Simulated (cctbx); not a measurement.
# Which space group?

Cell: a = 3.1230 Å, b = 5.1340 Å, c = 5.2290 Å, α = 90.00°, β = 90.00°, γ = 90.00°. Expected content of the cell: As1 Mg3.

The data are simulated with cctbx, not measured: Mo Kα, λ = 0.71073 Å, to d = 0.77 Å, 95 % of the full sphere, strongest reflection 40000 counts, noise from counting, a 6 % proportional error and a noise floor of 2 counts (s.d.); no absorption, some extinction.

A first pass over the reflections prints:

```text
738 reflections to d = 0.772 A
centring   violations  <I/sigma> of those
    A        367 of   367     15.7
    B        382 of   382     15.2
    C        379 of   379     15.6
    I        375 of   375     15.5
    R        486 of   486     15.7
    F        564 of   564     15.5
Laue class    unique    Rint  (classes that these axes allow; Friedel mates merged)
P -1              384   0.043
P 1 2/m 1         217   0.049
P 1 1 2/m         217   0.048
P 2/m 1 1         229   0.047
P m m m           139   0.050
space group    extra absences  I>4sigma  <I/sigma>
P 2 2 2                 0          0         -  acentric
P m m 2                 0          0         -  acentric
P 2 m m                 0          0         -  acentric
P m 2 m                 0          0         -  acentric
P m m m                 0          0         -  centric
Wilson B = 1.09 A^2   <|E^2-1|> = 0.649 (0.968 centric, 0.736 acentric)   E^2>4: 0.0 %
shell (A)         n   <I/sigma>
 5.23 - 1.53     22     27.7
 1.53 - 1.22     19     32.6
 1.22 - 1.07     15     31.5
 1.07 - 0.97     21     30.6
 0.97 - 0.90     14     30.0
 0.90 - 0.85     17     30.8
 0.85 - 0.81     16     28.1
 0.81 - 0.77     15     30.0
```

**Question.** What are the lattice type, the Laue class and the likely space group?

Every centring test has many violations, so the lattice is primitive.

Rint stays low (0.043 to 0.050) up to P m m m, the highest class in these axes.

5 settings pass the absence test. No glide or screw absences show, which leaves P 2 2 2, P m m 2, P 2 m m, P m 2 m and P m m m.

⟨|E²−1|⟩ = 0.649 leans to a non-centrosymmetric structure, or to twinning, which lowers it. The Wilson B of 1.09 Å² means U ≈ 0.0138 Å².

The true group is Pmm2 (no. 25), Laue class mmm, non-centrosymmetric. The tables only narrow the choice to the tied entries; cell content, site symmetry and trial solutions must settle it.

The model is made up (kin elements in a known structure type, no relaxation), so it says nothing on whether the phase exists.

The run (cctbx, space-group search, Mg3As) took 0.5 s on 1 thread of Arm Neoverse N1, shared host.

[Logs are printed without paths, hosts, clocks, repeated set-up lines and the standing remarks that a program may print on its own settings, such as how far it seeks lower states.]
